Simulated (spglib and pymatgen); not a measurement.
Na$_{5}$Gd$_{4}$Si$_{4}$O$_{16}$F: one structure

An unreduced description of a crystal follows.

```yaml
crystal:
  lattice:
    - [0.33883, 6.29363, 6.12316]
    - [-4.07356, -6.27193, -17.32591]
    - [-5.78355, -11.58935, -10.54221]
  atoms:
    - { symbol: F, position: [0.57602, 0.39240, 0.53935] }
    - { symbol: Gd, position: [0.31972, 0.09290, 0.74435] }
    - { symbol: Gd, position: [0.60012, 0.45970, 0.63385] }
    - { symbol: Gd, position: [0.91872, 0.69190, 0.37755] }
    - { symbol: Gd, position: [0.46552, 0.32510, 0.40165] }
    - { symbol: Na, position: [0.07582, 0.90780, 0.62105] }
    - { symbol: Na, position: [0.04502, 0.87700, 0.44205] }
    - { symbol: Na, position: [0.28602, 0.08680, 0.94225] }
    - { symbol: Na, position: [0.57602, 0.39240, 0.03935] }
    - { symbol: Na, position: [0.89722, 0.69800, 0.15205] }
    - { symbol: O, position: [0.27032, 0.11450, 0.41155] }
    - { symbol: O, position: [0.96772, 0.25210, 0.99365] }
    - { symbol: O, position: [0.30532, 0.63350, 0.74885] }
    - { symbol: O, position: [0.80772, 0.15610, 0.32135] }
    - { symbol: O, position: [0.09812, 0.88670, 0.94505] }
    - { symbol: O, position: [0.91592, 0.22050, 0.50175] }
    - { symbol: O, position: [0.10952, 0.89810, 0.16145] }
    - { symbol: O, position: [0.24832, 0.53270, 0.61705] }
    - { symbol: O, position: [0.28032, 0.62870, 0.22535] }
    - { symbol: O, position: [0.25972, 0.56430, 0.08875] }
    - { symbol: O, position: [0.01992, 0.95530, 0.21425] }
    - { symbol: O, position: [0.66332, 0.36070, 0.89615] }
    - { symbol: O, position: [0.82612, 0.67030, 0.63935] }
    - { symbol: O, position: [0.72672, 0.42410, 0.30155] }
    - { symbol: O, position: [0.82312, 0.15130, 0.81805] }
    - { symbol: O, position: [0.89412, 0.82950, 0.74545] }
    - { symbol: Si, position: [0.90632, 0.74250, 0.92625] }
    - { symbol: Si, position: [0.73952, 0.53610, 0.80235] }
    - { symbol: Si, position: [0.45212, 0.24870, 0.29615] }
    - { symbol: Si, position: [0.20612, 0.04230, 0.13265] }
```

### Question
What is the symmetry of this crystal? Give space group, standard cell and sites.

### Answer
Tetragonal, point group -4, Pearson symbol tI60; the primitive cell holds 30 atoms. Sites, in one of the equivalent choices of origin:

Space group I-4 (No. 82); a = 11.809 Å, b = 11.809 Å, c = 5.474 Å, α = 90.00°, β = 90.00°, γ = 90.00°

```
atom  site  symmetry       x       y       z
----  ----  --------  ------  ------  ------
Na      8g         1  0.0895  0.3951  0.0078
Na      2b      -4..  0.0000  0.0000  0.5000
Gd      8g         1  0.1161  0.8166  0.0216
Si      8g         1  0.3968  0.2531  0.0099
O       8g         1  0.1139  0.6082  0.0139
O       8g         1  0.0480  0.1883  0.2660
O       8g         1  0.0346  0.2065  0.7559
O       8g         1  0.2656  0.2973  0.0595
F       2a      -4..  0.0000  0.0000  0.0000
```

Coordinates from mp-1192390 of the Materials Project (computed, not measured). Worked out with spglib and pymatgen to 0.01 Å.
